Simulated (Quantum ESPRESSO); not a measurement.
## Electric field gradients in BaO

```yaml
crystal:
  lattice:
    - [4.36116, 0.00000, 0.00000]
    - [-2.18058, 3.77688, 0.00000]
    - [0.00000, 0.00000, 6.60558]
  atoms:
    - { symbol: Ba, position: [0.66667, 0.33333, 0.48997] }
    - { symbol: Ba, position: [0.33333, 0.66667, 0.98997] }
    - { symbol: O, position: [0.66667, 0.33333, 0.88503] }
    - { symbol: O, position: [0.33333, 0.66667, 0.38503] }
```
Geometry: a computed entry of the Materials Project; it was not checked against measured cells. It is BaO in P6₃mc; whether this form has been observed was not checked. Stability against distortions was not tested.

Computed: field gradients by PBE PAW (JTH datasets; density from pw.x of a modified build of Quantum ESPRESSO, gradients reconstructed from it by a script), 22.5 Ha, k-mesh 6×6×4 through Γ.

| site | site symmetry | Vzz (a.u.) | η_Q | ∣C_Q∣ (MHz) |
|---|---|---|---|---|
| Ba (atoms 1, 2) | 3m | 0.382 | 0.00 | 22.0 (¹³⁷Ba) |
| O (atoms 3, 4) | 3m | 0.046 | 0.00 | 0.28 (¹⁷O) |

Quadrupole moments taken as inputs (sizes, barn, from the tables of PySCF and pymatgen): ¹³⁷Ba 0.245, ¹⁷O 0.0256.

Principal values are ordered |Vxx| ≤ |Vyy| ≤ |Vzz|, η = (Vxx − Vyy)/Vzz, and C_Q = eQVzz/h is given by its size. Cores are frozen. Against all-electron runs on small test molecules, this scheme's |Vzz| missed by −2 to +6 % on O. Ba had no test against all-electron runs. Spin–orbit coupling is left out, a limit on Ba. Static lattice: thermal averaging is not included.
